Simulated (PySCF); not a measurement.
Gas-phase reaction: InCl₃ + CCl₂ ⇌ InCl + CCl₄

Energies from PySCF, thermal terms from the rigid-rotor harmonic-oscillator model, ideal gas at 1 bar. † marks an energy on the PBE0/def2-TZVP geometry and frequencies. CCSD(T) freezes the core. All species are closed-shell singlets. B3LYP is the form with VWN-RPA correlation. In: scalar-relativistic def2 core potential, no spin-orbit coupling. CCSD(T) isn't extrapolated to the basis-set limit; its ΔH°(298 K) is -13.6 kJ in def2-SVP and -16.5 kJ in def2-TZVPP. The harmonic model lacks anharmonicity and excited electronic states, which grow with temperature; levels with a mode under 35 cm⁻¹ are left out. Soft modes under 120 cm⁻¹ make the harmonic entropy rough for InCl₃. Warning, large T1 diagnostic: CCl₂ (CCSD(T)/def2-SVP†).

ΔH° and ΔS° at 298 K: B3LYP/def2-TZVP† -28 kJ, -48 J/K; CCSD(T)/def2-SVP† -14 kJ, -48 J/K; HF/def2-TZVP† 45 kJ, -48 J/K.

With the heat capacities included, give log10 K (1 bar) at 500, 1000, 1200, 1600, 2000 K from B3LYP/def2-TZVP†, CCSD(T)/def2-SVP†, HF/def2-TZVP†.


```csv
T (K),B3LYP/def2-TZVP†,CCSD(T)/def2-SVP†,HF/def2-TZVP†
500,0.4,-1.1,-7.2
1000,-1.1,-1.8,-4.9
1200,-1.3,-1.9,-4.5
1600,-1.6,-2.0,-3.9
2000,-1.7,-2.1,-3.6
```
